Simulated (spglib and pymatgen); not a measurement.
# Ca(TiS2)4: one structure

The cell below is in an arbitrary setting: basis, origin, orientation and order of atoms are not standard.

```
CELL_PARAMETERS angstrom
     -3.43718    -1.98446    -6.72535
      0.00000     3.96892    -6.72535
      3.43718    -1.98446    -6.72535
ATOMIC_POSITIONS crystal
  Ca 0.37274 0.02650 0.60031
  S  0.13657 0.79032 0.36413
  S  0.10857 0.26810 0.33614
  S  0.61434 0.76233 0.33614
  S  0.60892 0.26268 0.83648
  S  0.63691 0.29067 0.35871
  S  0.10857 0.76233 0.84191
  S  0.63691 0.78490 0.86447
  S  0.13114 0.29067 0.86447
  Ti 0.87274 0.52650 0.10031
  Ti 0.37274 0.52650 0.60031
  Ti 0.37274 0.02650 0.10031
  Ti 0.87274 0.02650 0.60031
```

Problem. Determine the space group and list the independent atoms.

Solution. Trigonal, point group -3m, Pearson symbol hR13; the primitive cell holds 13 atoms. Sites, in one of the equivalent choices of origin:

Space group R-3m, hexagonal axes (No. 166); a = b = 6.8744 Å, c = 20.1761 Å, α = β = 90.00°, γ = 120.00°

| atom | site | symmetry | x | y | z |
|---|---|---|---|---|---|
| Ca | 3b | -3m | 0.0000 | 0.0000 | 0.5000 |
| Ti | 9e | .2/m | 0.0000 | 0.5000 | 0.0000 |
| Ti | 3a | -3m | 0.0000 | 0.0000 | 0.0000 |
| S | 18h | .m | 0.1647 | 0.3295 | 0.0711 |
| S | 6c | 3m | 0.0000 | 0.0000 | 0.2638 |

Structure: Materials Project mp-1386933, relaxed with DFT. Worked out with spglib and pymatgen to 0.01 Å.
